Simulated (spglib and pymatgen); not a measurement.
```
CELL_PARAMETERS angstrom
      6.78106     0.00000     0.00000
     -3.39053     5.87257     0.00000
      0.00000     0.00000    10.57013
ATOMIC_POSITIONS crystal
  K  0.33333 0.66667 0.06572
  K  0.66667 0.33333 0.93428
  K  0.66667 0.33333 0.56572
  K  0.33333 0.66667 0.43428
  Pb 0.00000 0.00000 0.00000
  Pb 0.00000 0.00000 0.50000
  Pb 0.83141 0.66283 0.25000
  Pb 0.16859 0.33717 0.75000
  Pb 0.16859 0.83141 0.75000
  Pb 0.83141 0.16859 0.25000
  Pb 0.33717 0.16859 0.25000
  Pb 0.66283 0.83141 0.75000
```

Compute the reciprocal basis b1, b2, b3 (a_i·b_j = 2π δ_ij).

rows in 1/Å:
```
0.9266  0.5350  0.0000
0.0000  1.0699  0.0000
0.0000  0.0000  0.5944
```

Zone volume 0.5893 Å⁻³.

Reduce the Γ-centred 12×12×4 Monkhorst–Pack mesh by symmetry and time reversal: how many points are left?

57 of 576.

Coordinates from mp-21170 of the Materials Project (computed, not measured). Worked out with spglib and pymatgen to 0.01 Å.
